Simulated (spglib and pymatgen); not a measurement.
Total pair distribution g(r) of the ideal crystal, all pairs weighted alike, broadened by a Gaussian of σ = 0.08 Å:

```
r (Å) | g(r)
      2.3 |  0.00
      2.4 | # 0.10
      2.5 | ######### 1.08
      2.6 | ############################## 3.63
      2.7 | ########################### 3.24
      2.8 | ###### 0.68
      2.9 | ## 0.19
      3.0 | ####### 0.80
      3.1 | ########## 1.20
      3.2 | ######### 1.08
      3.3 | ################## 2.22
      3.4 | ##################### 2.58
      3.5 | ################# 2.07
      3.6 | ############ 1.41
      3.7 | #### 0.43
      3.8 |  0.06
      3.9 |  0.00
      4.0 |  0.04
      4.1 | ## 0.23
      4.2 | ####### 0.83
      4.3 | ############### 1.85
      4.4 | ################# 2.00
      4.5 | ########## 1.27
      4.6 | ########## 1.17
      4.7 | ###### 0.72
      4.8 | ## 0.19
      4.9 | ## 0.25
      5.0 | ########## 1.22
      5.1 | ################## 2.13
      5.2 | ########### 1.28
      5.3 | ## 0.30
      5.4 | # 0.09
      5.5 | ###### 0.67
      5.6 | ############### 1.79
      5.7 | ########## 1.16
      5.8 | ## 0.18
      5.9 | # 0.07
      6.0 | #### 0.43
```

Q: To which candidate does the pair distribution belong?
A) La3Al11, Immm (No. 71), a = 4.4208 Å, b = 10.1015 Å, c = 13.1282 Å, α = β = γ = 90.00°
B) LaAl4, Imm2 (No. 44), a = 4.3752 Å, b = 13.1174 Å, c = 11.1379 Å, α = β = γ = 90.00°
C) LaAl2, Fd-3m, origin choice 1 (No. 227), a = b = c = 8.1289 Å, α = β = γ = 90.00°
D) LaAl, Cmcm (No. 63), a = 9.4714 Å, b = 7.7946 Å, c = 5.7423 Å, α = β = γ = 90.00°

A: B, LaAl4, Imm2 (No. 44), a = 4.3752 Å, b = 13.1174 Å, c = 11.1379 Å, α = β = γ = 90.00°

Other candidates: LaAl, DFT-relaxed, Materials Project mp-12684; LaAl2, DFT-relaxed, Materials Project mp-2694; La3Al11, DFT-relaxed, Materials Project mp-16505.

Coordinates from mp-1104765 of the Materials Project (computed, not measured). (spglib and pymatgen; tolerance 0.01 Å.)
